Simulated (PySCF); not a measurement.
Gas-phase reaction: 2 CO + 2 B₃O₃H₃ + 5 C₂H₅OH → 4 B(OCH₃)₃ + B₂O

Method: PySCF energies plus ideal-gas RRHO corrections (1 bar). S°(298 K) at PBE0/def2-TZVP differs from the NASA 1993 table for C₂H₅OH (-11 J/mol/K), B₂O (+19 J/mol/K); whether the harmonic model or the table's entry is off was not settled. † marks an energy on the PBE0/def2-TZVP geometry and frequencies; other levels use their own. CCSD(T) freezes the core. 6-31G* has spherical d functions here. All species are closed-shell singlets. B3LYP is the form with VWN-RPA correlation. No R ln 2 is added for the mirror-image form of C₂H₅OH. CCSD(T) isn't extrapolated to the basis-set limit. The harmonic model lacks anharmonicity and excited electronic states, which grow with temperature; levels with a mode under 35 cm⁻¹ are left out. Strong static correlation: B₂O. Internal rotation in C₂H₅OH, B(OCH₃)₃ is treated as a harmonic vibration of one conformer, which makes the entropy rough. Soft modes under 120 cm⁻¹ make the harmonic entropy rough for B₂O.

```csv
level,"ΔE electronic, kJ","ΔH°(298 K), kJ","ΔS°(298 K), J/K","ΔG°(600 K), kJ"
B3LYP/6-31G*,129,186,-449,452
B3LYP/def2-TZVP†,234,288,-477,571
BLYP/def2-TZVP†,261,315,-477,598
CCSD(T)/def2-SVP†,205,259,-477,542
HF/6-31G*,208,272,-529,587
HF/def2-TZVP†,274,329,-477,611
M06-2X/def2-TZVP†,167,221,-477,504
r2SCAN/def2-TZVP†,196,250,-477,533
LDA/def2-TZVP†,61,116,-477,398
ωB97M-V/def2-TZVP†,204,258,-477,541
ωB97X-V/def2-TZVP†,195,249,-477,532
```
ΔH° is lowest at LDA/def2-TZVP† and highest at HF/def2-TZVP†. No reference value is set beside these.
